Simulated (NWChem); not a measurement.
C2H4BFO2; SMILES OB(O)/C=C\F

```xyz
10

O     -0.3256     2.2592    -0.0032
B      0.0534     0.9429     0.0007
O      1.3957     0.7041     0.0026
C     -1.0167    -0.2165     0.0028
C     -0.7355    -1.5170     0.0007
F      0.5456    -1.9776    -0.0030
H     -1.2851     2.3674    -0.0046
H      1.5787    -0.2460     0.0041
H     -2.0842     0.0048     0.0061
H     -1.4341    -2.3487     0.0016
```
Atoms are numbered in this order, from 1.

Program: NWChem. Medium grid unless said otherwise, to which SCAN and Minnesota functionals are sensitive. The geometry was optimised at B3LYP/6-31G* (spherical d). Hybrids' shares of exact exchange are those that their runs print; pure functionals count as 0. The functionals differ in more than this share.

| row | share of exact exchange | orbital gap (eV) |
|---|---|---|
| PBE/def2-TZVP | 0.00 | 5.00 |
| LDA (Slater exchange, VWN5)/def2-TZVP | 0.00 | 4.95 |
| B3LYP/def2-TZVP | 0.20 | 6.74 |
| PBE0/def2-TZVP | 0.25 | withheld |
| M06-2X/def2-TZVP | 0.54 | 9.44 |

**Question.** Fit a straight line of the last column on the one before it, predict the withheld value, and compare with the run.

**Answer.** 
1. Means of the 4 shown rows: x = 0.185, y = 6.532. Slope Σ(x − x̄)(y − ȳ)/Σ(x − x̄)² = 1.612/0.1947 = 8.277; intercept 5.001.
2. The shown rows scatter about the line by 0.051 (root mean square); the largest residual is +0.08, at B3LYP/def2-TZVP.
3. At x = 0.25 (PBE0/def2-TZVP; inside the shown range) the line gives 7.07.
4. The run gives 7.21, +0.14 from the line, 2.7 times the scatter.
